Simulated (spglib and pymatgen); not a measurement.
Space group P2₁3 (No. 198); a = 10.092 Å, b = 10.092 Å, c = 10.092 Å, α = 90.00°, β = 90.00°, γ = 90.00°

| atom | site | symmetry | x | y | z |
|---|---|---|---|---|---|
| K | 4a | .3. | 0.3193 | 0.3193 | 0.3193 |
| K | 4a | .3. | 0.8135 | 0.8135 | 0.8135 |
| Rb | 4a | .3. | 0.5718 | 0.5718 | 0.5718 |
| Bi | 4a | .3. | 0.0319 | 0.0319 | 0.0319 |
| Se | 12b | 1 | 0.0028 | 0.7768 | 0.1058 |

**Question.** Generate every atomic position in the conventional cell.

**Answer.** 28 atoms, in fractional coordinates:

```tsv
atom	x	y	z
K	0.1807	0.6807	0.8193
K	0.3193	0.3193	0.3193
K	0.6807	0.8193	0.1807
K	0.8193	0.1807	0.6807
K	0.1865	0.3135	0.6865
K	0.3135	0.6865	0.1865
K	0.6865	0.1865	0.3135
K	0.8135	0.8135	0.8135
Rb	0.0718	0.9282	0.4282
Rb	0.4282	0.0718	0.9282
Rb	0.5718	0.5718	0.5718
Rb	0.9282	0.4282	0.0718
Bi	0.0319	0.0319	0.0319
Bi	0.4681	0.9681	0.5319
Bi	0.5319	0.4681	0.9681
Bi	0.9681	0.5319	0.4681
Se	0.0028	0.7768	0.1058
Se	0.1058	0.0028	0.7768
Se	0.2232	0.6058	0.4972
Se	0.2768	0.3942	0.9972
Se	0.3942	0.9972	0.2768
Se	0.4972	0.2232	0.6058
Se	0.5028	0.7232	0.8942
Se	0.6058	0.4972	0.2232
Se	0.7232	0.8942	0.5028
Se	0.7768	0.1058	0.0028
Se	0.8942	0.5028	0.7232
Se	0.9972	0.2768	0.3942
```

The structure is the DFT-relaxed one (GGA, GGA+U or r2SCAN) of Materials Project entry mp-621964. By spglib and pymatgen, symprec 0.01 Å.
